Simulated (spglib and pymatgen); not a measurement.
Film: SrGaSnH, P3m1 (No. 156), a = b = 4.4874 Å, c = 5.1655 Å, α = β = 90.00°, γ = 120.00°.

Substrate: Cu, Fm-3m (No. 225), a = b = c = 3.5774 Å, α = β = γ = 90.00°; face (110).

Task: How well do low-index faces of SrGaSnH match Cu (110)? Give a small common cell within about 3 % in length and 1 % in angle.

Result: This is not unique; one that fits is lattice matching after Zur and McGill, cells up to 250 Å², about 3 % in length and 1 % in angle, strain as put on the film; geometry alone, chemistry at the interface ignored.

```tsv
film face	film meshes	substrate meshes	area (Å²)	side 1 (Å)	side 2 (Å)	angle (°)	strain 1 (%)	strain 2 (%)
(001)	8	15	135.7	4.38	30.98	90.0	-2.4	-0.3
(100)	4	10	90.5	5.06	17.89	90.0	-2.1	-0.3
(110)	5	22	199.1	5.06	39.35	90.0	-2.1	+1.3
(012)	2	9	81.4	4.38	18.59	90.0	-2.4	-0.4
```

Cu: The structure is the DFT-relaxed one (GGA, GGA+U or r2SCAN) of Materials Project entry mp-30.

Coordinates from mp-978852 of the Materials Project (computed, not measured). (spglib and pymatgen; tolerance 0.01 Å.)
